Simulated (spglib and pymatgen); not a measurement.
## RuBr₃ in P6₃/mcm

```cif
data_Br6Ru2
_chemical_formula_sum 'Ru2 Br6'
_space_group_name_H-M_alt 'P63/mcm'
_space_group_IT_number 193
_space_group_name_Hall '-P 6c 2'
_cell_length_a 6.64881
_cell_length_b 6.64881
_cell_length_c 5.87076
_cell_angle_alpha 90.000
_cell_angle_beta 90.000
_cell_angle_gamma 120.000
loop_
_atom_site_label
_atom_site_type_symbol
_atom_site_symmetry_multiplicity
_atom_site_Wyckoff_symbol
_atom_site_fract_x
_atom_site_fract_y
_atom_site_fract_z
_atom_site_occupancy
Ru1 Ru 2 b 0.00000 0.00000 0.00000 1
Br1 Br 6 g 0.30464 0.30464 0.75000 1
```

Problem. Describe the stacking of atomic layers parallel to (001) and the surface mesh of an ideal cut.

Solution. Surface mesh 6.649 Å × 6.649 Å, angle 120.0°, area 38.28 Å². The stacking repeats (up to a lateral shift) every 5.871 Å. Layers (atoms within 0.1 Å grouped), per mesh:

| layer | height (Å) | atoms | gap to next (Å) |
|---|---|---|---|
| 1 | 0.00 | Ru | 1.47 |
| 2 | 1.47 | Br3 | 1.47 |
| 3 | 2.94 | Ru | 1.47 |
| 4 | 4.40 | Br3 | 1.47 |

Structure: Materials Project mp-22892, relaxed with DFT. (spglib and pymatgen; tolerance 0.01 Å.)
